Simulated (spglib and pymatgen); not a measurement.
## Ti2CN in R-3m

Space group R-3m, hexagonal axes (No. 166); a = b = 3.0273 Å, c = 14.8666 Å, α = β = 90.00°, γ = 120.00°

```csv
atom,site,symmetry,x,y,z
Ti,6c,3m,0.0000,0.0000,0.2508
C,3a,-3m,0.0000,0.0000,0.0000
N,3b,-3m,0.0000,0.0000,0.5000
```

Task: Do the factor-group analysis of the Γ-point phonons.

Result: Point group -3m, 4 atoms in the primitive cell, 12 modes. Γ = A1g + Eg + 3A2u + 3Eu. Acoustic: A2u + Eu. IR active: 2A2u + 2Eu. Raman active: A1g + Eg. Silent: none. (Labels as in phonopy's character tables, standard setting.)

Structure: Materials Project mp-1217142, relaxed with DFT. Worked out with spglib and pymatgen to 0.01 Å.
